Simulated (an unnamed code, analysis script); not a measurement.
# Calculated records

**Collinear and non-collinear states of CuF2**

The structure is monoclinic, space group P2_1/c (No. 14). Conventional cell: a = 3.320 Å, b = 4.540 Å, c = 5.343 Å, α = 90.00°, β = 121.44°, γ = 90.00°. Cu has 6 F at 1.91 to 2.31 Å nearest. Nearest to F lie 3 Cu at 1.91 to 2.31 Å. Farther neighbours and most contacts between anions are not listed.

```
method                                                : PBE with U = 6 eV on Cu d, PAW set soft_2; spinors, patterns of moment directions started one by one (and 2 further levels or steps)
program                                               : the unnamed code and analysis script 1
settings of one run                                   : cutoff 420 eV, 5×5×5 k-mesh, Fermi-Dirac occupations, smearing width 0.05 eV, patterns started 6
notes                                                 : Without spin–orbit coupling only the angles between moments count. Only the listed patterns were tried.
lowest state found                                    : antiferromagnetic
mean cosine between nearest magnetic neighbours there : 1.0
net moment of the lowest state                        : 0 μB a cell
mean moment in the lowest state                       : 0.779 μB
```

The lowest state found is antiferromagnetic, reached from the start «collinear ++--», 11.5 meV a magnetic atom under the next one (antiferromagnetic). 2 of the 4 converged starts end within 0.1 meV of the lowest.

Measured cost of this study's runs, whether or not they are used above (unnamed code, SCF, CuF2, 12 atoms, cutoff 420 eV), on shared hosts:

| level | k-mesh | hardware | runs | wall time |
| --- | --- | --- | --- | --- |
| PBE+U, spin-polarised | 6×6×6 | 1 thread of Intel Xeon at 2.70GHz | 1 | 6.2 min |
| PBE+U, noncollinear | 5×5×5 | 1 thread of Intel Xeon at 2.70GHz | 2 | 5.2 to 7.3 min each |
| PBE+U, noncollinear | 5×5×5 | 2 threads of Intel Xeon at 2.70GHz | 2 | 3.6 to 60 min each |

[Logs and program files are shortened in this print: banners, set-up blocks, solver, clock and traceback lines can be left out without a mark of their own.]

[Logs are printed without paths, hosts, clocks, repeated set-up lines and the standing remarks that a program may print on its own settings, such as how far it seeks lower states.]

[Hosts, paths, dates, database ids (printed as entryN), source tags and the programs' standing remarks are cut or masked in the printed files.]
